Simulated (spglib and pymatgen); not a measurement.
CsTe7Mo6: trigonal, a = 10.4876 Å, b = 10.4876 Å, c = 25.5469 Å, α = 90.00°, β = 90.00°, γ = 120.00°.

Compute d for (-1 0 3) and (011) and their interplanar angle.

d(-1 0 3) = 6.212 Å, d(011) = 8.558 Å, angle between normals 94.5°; both lie in the zone [-3 1 -1].

Compute d for (223) and (-2 1 3) and their interplanar angle.

d(223) = 2.506 Å, d(-2 1 3) = 4.465 Å, angle between normals 104.6°; both lie in the zone [1 -4 2].

Compute d for (232) and (-1 -1 3) and their interplanar angle.

d(232) = 2.056 Å, d(-1 -1 3) = 4.465 Å, angle between normals 138.6°; both lie in the zone [11 -8 1].

The structure is the DFT-relaxed one (GGA, GGA+U or r2SCAN) of Materials Project entry mp-18193. Analysis: spglib and pymatgen, 0.01 Å.
